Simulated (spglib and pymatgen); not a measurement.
Total pair distribution g(r) of the ideal crystal, all pairs weighted alike, broadened by a Gaussian of σ = 0.08 Å:

(r (Å), g(r)): (2.4, 0.00); (2.5, 0.03); (2.6, 0.69); (2.7, 3.27); (2.8, 3.28); (2.9, 0.71); (3.0, 0.51); (3.1, 2.41); (3.2, 2.57); (3.3, 0.57); (3.4, 0.03); (3.5, 0.00); (3.6, 0.08); (3.7, 0.62); (3.8, 1.20); (3.9, 2.10); (4.0, 3.79); (4.1, 1.75); (4.2, 0.70); (4.3, 1.58); (4.4, 0.96); (4.5, 0.12); (4.6, 0.01); (4.7, 0.24); (4.8, 1.37); (4.9, 1.78); (5.0, 1.11); (5.1, 1.50); (5.2, 0.81); (5.3, 0.13); (5.4, 0.21); (5.5, 0.50); (5.6, 0.27); (5.7, 0.21); (5.8, 0.77); (5.9, 1.00); (6.0, 0.34)

**Question.** To which candidate does the pair distribution belong?
A) Tl2S5, P2₁2₁2₁ (No. 19), a = 6.6593 Å, b = 6.7971 Å, c = 16.8149 Å, α = β = γ = 90.00°
B) TlIn, R-3m, hexagonal axes (No. 166), a = b = 3.4128 Å, c = 16.7263 Å, α = β = 90.00°, γ = 120.00°
C) TlBr2, Pnna (No. 52), a = 8.0844 Å, b = 10.4123 Å, c = 10.6033 Å, α = β = γ = 90.00°
D) TlS, R-3m, hexagonal axes (No. 166), a = b = 4.0027 Å, c = 21.9106 Å, α = β = 90.00°, γ = 120.00°

**Answer.** D, TlS, R-3m, hexagonal axes (No. 166), a = b = 4.0027 Å, c = 21.9106 Å, α = β = 90.00°, γ = 120.00°

Other candidates: TlIn, DFT-relaxed, Materials Project mp-1216527; Tl2S5, DFT-relaxed, Materials Project mp-30520; TlBr2, DFT-relaxed, Materials Project mp-27398.

The structure is the DFT-relaxed one (GGA, GGA+U or r2SCAN) of Materials Project entry mp-998912. Worked out with spglib and pymatgen to 0.01 Å.
